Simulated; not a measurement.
The crystal is HfS2 (1T monolayer).

The cell holds 3 atoms: 1 Hf and 2 S. Its edges and angles: a = 3.622 Å, b = 3.622 Å, c = 29.000 Å, α = 90.0°, β = 90.0°, γ = 120.0°. Vacuum lies along c.

```xyz
3
Lattice="3.6222 0.0000 0.0000 -1.8111 3.1369 0.0000 0.0000 0.0000 29.0000" Properties=species:S:1:pos:R:3
Hf    0.0000    0.0000   14.5000
S     0.0000    2.0913   15.9530
S     1.8111    1.0456   13.0470
```

The structure was relaxed with PBE-D3(BJ). In the band run's own cell and settings the largest force is 0.07 eV/Å. The runs that relaxed it are not among those shown. Spin-orbit coupling is left out unless a run names it.

Gaps computed with an electronic-structure code without a self-energy: PBE 1.22 eV, PBE+SOC 1.16 eV and HSE06 2.06 eV.

**Question.** What gap should G0W0 on PBE give (6×6×1 mesh, 485 empty bands, screening to 75 eV, PAW set soft_1 files)?

About 2.39 eV: on its mesh the run moves the gap from 1.22 eV by +1.17 eV. Among the scalar-relativistic levels given, HSE06 is nearest (−0.33 eV). Spin-orbit coupling is not in that value; its −0.06 eV at the PBE level would bring it to about 2.33 eV. Bands and cutoff are finite, so the gap is not at the basis limit. The miss can reach some tenths of an eV and take either sign; the mesh is an error of its own. The mesh in the plane is coarse for a sheet; gap and any exciton binding can still move on denser ones. The many-body steps are scalar-relativistic: spin-orbit coupling is not in them.

Wall times in the study that this comes from, which may hold more runs than are used here (HfS2, 3 atoms, k-mesh 6×6×1, cutoff 420 eV), all on 8 threads of Arm Neoverse V2, shared host:

| run | level | empty bands | screening cutoff | frequencies | wall time |
| --- | --- | --- | --- | --- | --- |
| SCF and bands | PBE | – | – | – | 1.5 s |
| G0W0 | PBE | 485 | 75 eV | contour deformation | 92 s |
| SCF and bands | HSE06 | – | – | – | 24 s |
| SCF and bands | PBE, spin-orbit | – | – | – | 5.7 s |

[Paths, hosts, dates, memory and timing lines, banners, echoed tables and standing remarks are left out of the program output.]

[Logs are printed without paths, hosts, clocks, repeated set-up lines and the standing remarks that a program may print on its own settings, such as how far it seeks lower states.]

[Runs of the session that timed out or met a known fault of the program may be left out.]

[Cells called generated may have been cut or substituted from an entry of the Crystallography Open Database or the Materials Project.]

[Hosts, paths, dates, database ids (printed as entryN), source tags and the programs' standing remarks are cut or masked in the printed files.]
